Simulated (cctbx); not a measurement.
# Finding the light atoms

Cell a = 8.4960 Å, b = 6.9610 Å, c = 10.4220 Å, α = 90.00°, β = 90.00°, γ = 90.00°; space group Pna2_1 (no. 33); content Te12 Sb4 Li12. The heavier atoms are placed; Li is still missing.

Simulated single-crystal data (cctbx): Cu Kα, λ = 1.54184 Å, to d = 0.8 Å, 80 % of the full sphere, strongest reflection 20000 counts, noise from counting, a 2 % proportional error and a noise floor of 2 counts (s.d.); no absorption.

Refinement without Li (map in e/Å³):

```text
Rint 0.021, 1251 unique reflections to 0.80 A
cycle     R1     wR2    GooF  max shift (A)
   1  0.1390  0.3039  11.864   0.04801
   2  0.0234  0.0575   2.243   0.00031
final R1 0.0234 wR2 0.0575 GooF 2.243  parameters 16  data/parameter 78.2
atom        x        y        z      Ueq    occ   su(xyz)  su(Uiso or U11)
Te1    0.82029  0.69930  0.30453   0.0031  1.000  0.00011  0.0002
Te2    0.96385  0.13894  0.49137   0.0030  1.000  0.00011  0.0001
Te3    0.83880  0.70171  0.68003   0.0036  1.000  0.00012  0.0002
Sb1    0.73358  0.89471  0.49340   0.0034  1.000  0.00010  0.0001
difference map: max 4.07 min -0.80 rms 0.30
Q1    0.0887  0.6593  0.1806    4    4.20  2.46 A from Te2
Q2    0.0553  0.9689  0.7235    4    3.87  2.65 A from Te3
Q3    0.2518  0.1370  0.3825    4    3.76  2.51 A from Te3
Q4    0.0572  0.9694  0.2643    4    2.77  2.56 A from Te1
Q5    0.2509  0.1367  0.6057    4    2.70  2.44 A from Te1
Q6    0.0891  0.6534  0.8066    4    2.40  2.45 A from Te2
Q7    0.0855  0.8329  0.7959    4    0.71  2.09 A from Te2
Q8    0.0434  0.9241  0.6150    4    0.70  2.09 A from Te2
```

Simulated single-crystal data (cctbx): neutrons of λ = 0.95 Å, to d = 0.7 Å, 80 % of the full sphere, strongest reflection 5000 counts, noise from counting, a 2 % proportional error and a noise floor of 2 counts (s.d.); no absorption.

Refinement without Li (map in fm/Å³; only maxima are listed):

```text
Rint 0.032, 1863 unique reflections to 0.70 A
cycle     R1     wR2    GooF  max shift (A)
   1  0.2558  0.5199  14.297   0.04838
   3  0.1761  0.3725  10.243   0.00027
final R1 0.1761 wR2 0.3725 GooF 10.243  parameters 16  data/parameter 116.4
atom        x        y        z      Ueq    occ   su(xyz)  su(Uiso or U11)
Te1    0.82141  0.69975  0.30477   0.0039  1.000  0.00070  0.0008
Te2    0.96442  0.13825  0.49276   0.0026  1.000  0.00057  0.0005
Te3    0.83855  0.70180  0.68061   0.0028  1.000  0.00069  0.0007
Sb1    0.73280  0.89463  0.49513   0.0037  1.000  0.00054  0.0006
difference map: max 4.37 min -9.06 rms 0.61
Q1    0.0389  0.8562  0.9915    4    4.63  0.05 A from Te2
Q2    0.2433  0.6002  0.4985    4    4.36  0.10 A from Sb1
Q3    0.1936  0.3025  0.8018    4    4.22  0.13 A from Te1
Q4    0.1561  0.3007  0.1781    4    3.63  0.06 A from Te3
Q5    0.0423  0.8788  0.2426    4    1.88  2.34 A from Te1
Q6    0.1837  0.6493  0.8358    4    1.61  2.33 A from Te3
Q7    0.0218  0.0085  0.2026    4    1.55  2.35 A from Te3
Q8    0.0748  0.5777  0.2149    4    1.54  2.11 A from Te3
```

**Question.** Where is Li, and which data fix it better?

Li sits at (0.7545, 0.3629, 0.3838), (0.9111, 0.3404, 0.6819) and (0.0550, 0.9680, 0.7246). Adding it takes R1 from 0.023 to 0.010 with X-rays and from 0.176 to 0.016 with neutrons. Its largest coordinate s.u. is 0.00106 with X-rays and 0.00014 with neutrons, so neutrons fix it better in these data. In the X-ray map Q1, Q2 and Q3 mark it. No listed neutron peak is on it. Natural Li has a negative scattering length, so it shows as a hole in the neutron map (minimum -9.1), not among the maxima.

Final neutron refinement:

```text
Rint 0.032, 1863 unique reflections to 0.70 A
cycle     R1     wR2    GooF  max shift (A)
   1  0.1820  0.3807  10.504   0.06970
   2  0.0156  0.0346   0.955   0.00001
final R1 0.0156 wR2 0.0346 GooF 0.955  parameters 28  data/parameter 66.5
atom        x        y        z      Ueq    occ   su(xyz)  su(Uiso or U11)
Te1    0.82025  0.69926  0.30538   0.0035  1.000  0.00005  0.0001
Te2    0.96377  0.13885  0.49238   0.0033  1.000  0.00004  0.0000
Te3    0.83886  0.70163  0.68096   0.0036  1.000  0.00004  0.0001
Sb1    0.73363  0.89470  0.49455   0.0036  1.000  0.00004  0.0001
Li1    0.75450  0.36297  0.38326   0.0073  1.000  0.00014  0.0002
Li2    0.91119  0.34028  0.68163   0.0070  1.000  0.00013  0.0001
Li3    0.05504  0.96793  0.72429   0.0071  1.000  0.00014  0.0001
difference map: max 0.19 min -0.17 rms 0.04
Q1    0.0444  0.7942  0.4860    4    0.20  2.08 A from Sb1
Q2    0.1393  0.8040  0.4003    4    0.18  1.83 A from Te1
Q3    0.1571  0.9445  0.0381    4    0.17  1.27 A from Te2
Q4    0.2169  0.8954  0.4506    4    0.15  1.85 A from Li1
Q5    0.1924  0.4826  0.0326    4    0.15  1.94 A from Li1
Q6    0.1489  0.7995  0.5884    4    0.15  1.82 A from Sb1
```

This is a model crystal, built by substitution and not relaxed, with assumed displacement parameters.

Measured cost of this study's runs, whether or not they are used above (cctbx, Li3SbTe3), all on 1 thread of AMD EPYC 7R43 (Zen 3), shared host:

| run | runs | wall time |
| --- | --- | --- |
| simulated reflections | 2 | 1.3 to 1.5 s each |
| refinement | 4 | 2.7 to 4.9 s each |

[Middle refinement cycles are left out of these outputs.]

[Logs are printed without paths, hosts, clocks, repeated set-up lines and the standing remarks that a program may print on its own settings, such as how far it seeks lower states.]
